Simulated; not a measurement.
# Phonon-limited resistivity of 1T YTe2 monolayer, part 2 of 4

How good a conductor is 1T YTe2 monolayer when only phonons scatter, and how much computing does the answer need?

DFT PBEsol, scalar-relativistic, plane waves, PAW.

So far. Step 3 (Relaxation): Little changed from the start: no atom moved by 0.005 Å and no cell edge by 0.1 %. Step 4 (Relaxing tightly for phonons): Little changed from the start: no atom moved by 0.005 Å and no cell edge by 0.1 %.

### 5. Lattice stability: q 2×2×1, k 4×4×1

Before any scattering is computed, the phonons show whether the structure is a minimum.

The input, input.yaml:

```yaml
crystal:
  lattice:
    - [3.9885020952, 0.0, 0.0]
    - [-1.9942510476, 3.4541441375, 0.0]
    - [0.0, 0.0, 30.999999672]
  atoms:
    - { symbol: "Y", position: [0.0, 0.0, 0.2677419383] }
    - { symbol: Te, position: [0.3333333333, 0.6666666667, 0.3312076072] }
    - { symbol: Te, position: [0.6666666667, 0.3333333333, 0.2042762694] }
  periodic: [true, true, false]
kpoints:
  mp_grid: { grid: [4, 4, 1] }
hamiltonian:
  xc: pbesol
scf:
  occupations: { method: methfessel_paxton, width: 0.2 }
output:
  eigenvalues: true
phonons:
  method: dfpt
  qmesh: [2, 2, 1]
  temperatures: { t_max: 1000, t_step: 50 }
  qpath:
    path:
      - [0.0, 0.0, 0.0]
      - [0.5, 0.0, 0.0]
      - [0.33333333, 0.33333333, 0.0]
      - [0.0, 0.0, 0.0]
    npoints: 10
```

Started as:

```console
$ dft run input.yaml --threads 4 --pin off --max-ram 16384MiB --backend cpu --events-out ev --progress --plain --runs-dir out
```

Numbers of over 12 decimals in the logs are rounded to 6 here.

Output:

```text
Warning: crystal.symmetry: narrowed to the stabiliser of the run's FFT grids — unitary ops 12 → 6. A phonons.method: dfpt run fills in the rows of the dynamical matrix that it does not solve by its symmetry operations, which is exact only for operations that map its FFT grids onto themselves: filled in by any other, the frequencies could depend on the order in which like atoms are typed, or, by more than the grids' own error, on where the crystal sits among the grids' points. Excluded: 6 operations. The run can therefore solve more perturbations, solve them on more k-points, or both, and cost more. [rest of the remark cut]
[...]
Crystal: 3 atoms, lattice volume = 427.083 Å³
Basis set: ecut = 420 eV, 8419 PW (Γ), exchange–correlation on 54×54×432 points (8 copies of the dense FFT grid, shifted against one another)
Bands: 26, of which v1, the nominal top of the filled ones, is band 22 counted from 1 (21 counted from 0)
Symmetry: 12 space group operations
k-points: 4 of 16 (irreducible under 6 space group operations, time reversal used)
[...]
SCF iter   1: F=—  HF=-17600.893562 eV  |F-HF|=—  |Δ(HF+E_count)|=         —  Δρ=1.10e-3  dr2=6.35e-3  ethr=1.77e-3  ⟨swp⟩=11.0  Hψ=642  notcnv=0
[...]
SCF iter  10: F=-17600.893080 eV  HF=-17600.893080 eV  |F-HF|=7.28e-12  |Δ(HF+E_count)|=  7.82e-10  S|Δr|=    0.00e0  Δρ=1.34e-8  dr2=8.82e-13  ethr=1.00e-12  ⟨swp⟩=12.5  Hψ=688  notcnv=0
SCF 1 converged in 10 iterations: F = -17600.893080 eV  dr2 = 8.82e-13
[...]
phonons: the bands overlap, so this run is a metal and interpolates without the dipole-dipole term. If the crystal is really an insulator or semiconductor, its LO-TO splitting is missing
NSCF: frozen V_eff on 4 k-points
[...]
DFPT response loops at q = (0, 0, 0) (fractional): preconditioner auto → none (partly filled bands, converged f_vac=0.740); β = 0.50; Anderson in place of MSR1
[...]
SCF converged after 10 iterations
Stability not checked: this state was not tested for a lower state beside it, because cold or Methfessel-Paxton smearing, or corrected tetrahedra, fill the levels in a way that the test cannot read (fill_not_monotonic; see scf.lower_state_search)
Free energy (F): -17600.893080 eV
[...]
Internal energy: -17600.892267 eV  (E = F + TS)
E sigma→0 (E₀):  -17600.892877 eV
Entropy (-TS):   -0.000813 eV (-0.271 meV/atom)
Fermi energy:    -5.598920 eV
Step filling:    the computed levels leave a gap of 0.2702 eV = 1.4 smearing widths at the electron count; against every level under it full and every level over it empty, smearing changes F+E_penalty+E_count by +5.778 meV and its σ→0 estimate by +5.981 meV
[...]
--- Band table (eV) ---
  k-point 0: bands = [... 18 lower, -6.1145, -6.1145, -4.6306, -4.6306, -3.5108, -2.9322, -2.9322, -0.9211]
  k-point 1: bands = [... 18 lower, -7.2677, -6.2298, -6.2200, -5.4548, -3.8775, -2.5116, -1.9975, -1.2357]
  k-point 2: bands = [... 18 lower, -7.2679, -6.5940, -6.5737, -5.7250, -4.4483, -1.1004, -1.0697, -0.8720]
  k-point 3: bands = [... 18 lower, -7.2494, -7.1079, -7.0968, -6.6056, -2.9463, -2.7611, -1.2735, -0.8909]
--- Phonons (Γ-DFPT): 6 representative perturbations + reference (Σ response iterations 46) ---
  ASR residual: 1.134e-5 → 0.000e0 eV/Å²; symmetrization residual: 4.057e-6 eV/Å²
  The last average, over the group as it would stand without the narrowing to the FFT grids, took up to 3.979e-9 eV/Å² of the zone centre's force constants
  ASR residual per site (eV/Å²): 7.81e-6 1.13e-5 1.13e-5
  Γ frequencies (cm⁻¹): 0.00 0.00 0.00 76.40 76.40 119.61 137.05 145.77 145.77
--- Phonons (arbitrary-q DFPT): 2 irreducible q on the 2×2×1 mesh ---
  q = [0.0000, 0.0000, 0.0000] (star 1, of the zone-centre solve; hermiticity 1.57e-6, symmetrization 6.71e-12, taken by the last average 7.72e-10): -0.00 0.00 0.00 76.40 76.40 119.61 137.05 145.77 145.77
  q = [0.0000, -0.5000, 0.0000] (star 3, 9 solved perturbations in 63 linear systems a pass and spin channel, the states on 7 of 16 k-point pairs; hermiticity 2.37e-6, symmetrization 4.20e-14, taken by the last average 5.72e-10): 8.90 40.39 75.72 82.03 91.53 107.69 152.42 164.22 183.70
  sum rule: each row above includes the acoustic sum rule's correction from the zone centre's row sums; it moved no ω² by more than (0.16 cm⁻¹)²
  mesh force constants: q→R imaginary residual 1.75e-17; ASR residual 1.134e-5 → 0.000e0 eV/Å²; symmetrization residual 4.441e-15 eV/Å²
  interpolated dispersion: 31 rows × 9 modes
  density of states and harmonic sums: on the 18×18×1 q-mesh, interpolated from the force constants of a 2×2×1 supercell (no non-analytic term)
  largest difference from the sums on the solved wave vectors: F 1.75e-1 eV, S 2.39e-4 and C_V 6.38e-5 eV/K
  zero-point energy: 0.054531 eV/cell   skipped modes (ω ≤ 0): 3   left out of the sums: 1.03e-3 of the cell's modes: C_V's classical limit lies that fraction below 3 k_B per atom; for a crystal, a wire or a layer, F and S can be off by more, and a phonons.interpolated_qmesh denser along its periods is the remedy for the sampling
```

Elapsed: 55 s, on 4 threads of Arm Neoverse V1, shared host; peak memory 2.4 GiB; 3.4 min of CPU time.

Numbers from this step:

```yaml
zero_point_energy: 0.05453 eV/cell
share_of_imaginary_modes_in_the_plain_interpolation_between_solved_wavevectors: 0
highest_frequency_solved_or_plainly_interpolated: 183.7 cm⁻¹
```

Solved on the 2×2×1 mesh alone; all other wavevectors are interpolated. Phonon branches along the path, in cm⁻¹:

```csv
point,branch 1,branch 2,branch 3,branch 4,branch 5,branch 6,branch 7,branch 8,branch 9
Γ,0,0,0,76,76,120,137,146,146
halfway,23,32,61,74,84,108,146,155,166
M,9,40,76,82,92,108,152,164,184
halfway,10,52,73,87,91,103,153,169,182
K,10,67,67,91,95,95,154,177,177
halfway,22,41,64,76,87,105,148,159,170
Γ,0,0,0,76,76,120,137,146,146
```

The phonon branches as a text plot (rows in cm⁻¹):

```
    180 |             ****************************
    172 |           **             ******  ****   ****
    165 |         **    ***********            *****  ***
    157 |     **********            *********       *******
    149 |***************************         *********   ********
    142 |   ******                                    **********
    134 |***                                                    *
    126 |
    119 |*****                                             ******
    111 |     ******      *****                       *****
    103 |           ******     *******            ****
     96 |                             ************
     88 |           ***************************   ****
     80 |   ********    **********             *****  *******
     73 |*******************************   *******  *************
     65 |         **                  *******     ****
     57 |                           **       **       ***
     50 |       **                **           *****
     42 |     **        **********                  **   **
     34 |         ******                              ***  **
     27 |   **  ****                                  *****
     19 |   ****    ****                       *******   *******
     11 | ****          ***********************              ***
      4 |***                                                    *
         Γ                   M           K                      Γ
```

Lowest modes at the softest wavevector of the mesh. The modes at q = (0.500, 0.500, 0.000) (shares of kinetic energy by element, %):

```csv
mode,frequency (cm⁻¹),Y %,Te %
1,8.9,23,77
2,40.4,21,79
3,75.7,0,100
4,82.0,11,89
5,91.5,0,100
6,107.7,0,100
```

Displacements in mode 1 (8.9 cm⁻¹), the largest set to 1, in the home cell:
```
Y1   0.04 -0.02  1.00
Te2 -0.89  0.52  0.29
Te3 -0.89  0.52  0.29
```

Displacements in mode 2 (40.4 cm⁻¹), the largest set to 1, in the home cell:
```
Y1  -0.50 -0.86  0.00
Te2 -0.58 -1.00  0.00
Te3 -0.58 -1.00  0.00
```

Among the solved wavevectors the lowest mode, translations apart, is 8.9 cm⁻¹, so these are real on this k mesh.

(Continued in part 3 of 4.)

[Logs are printed without paths, hosts, clocks, repeated set-up lines and the standing remarks that a program may print on its own settings, such as how far it seeks lower states.]

[Hosts, paths, dates, database ids (printed as entryN), source tags and the programs' standing remarks are cut or masked in the printed files.]
